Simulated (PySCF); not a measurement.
Gas-phase reaction: SiO2 + SiF3 + F ⇌ 2 SiOF2

Method: PySCF energies (xtb for GFN2) plus ideal-gas RRHO corrections (1 bar). † marks an energy on the PBE0/def2-TZVP geometry and frequencies; other levels use their own. MP2 freezes the core. Open shells (unrestricted): SiF3 (multiplicity 2), F (multiplicity 2); the rest are closed-shell singlets. GFN2 has no spin-polarisation term. Spin-orbit splitting is ignored; it lowers the true energy and changes the entropy of F. SiOF2: computed as isolated molecules; such fragments, hydroxides, amides, oligomers or adducts are transient or little studied in the gas. MP2 isn't extrapolated to the basis-set limit.

| level | ΔH°(298 K), kJ |
|---|---|
| GFN2-xTB | … |
| M06-2X/def2-TZVP† | -601 |
| MP2/def2-SVP† | … |
| MP2/def2-TZVPP† | … |
| PBE/def2-TZVP† | -589 |
| PBE0/def2-TZVP | -579 |
| r2SCAN/def2-TZVP† | -585 |
| ωB97M-V/def2-TZVP† | … |
| ωB97X-V/def2-TZVP† | -602 |

Problem. What belongs in the gaps?

Solution. 
- GFN2-xTB, ΔH°(298 K), kJ: -591
- MP2/def2-SVP†, ΔH°(298 K), kJ: -566
- MP2/def2-TZVPP†, ΔH°(298 K), kJ: -617
- ωB97M-V/def2-TZVP†, ΔH°(298 K), kJ: -610
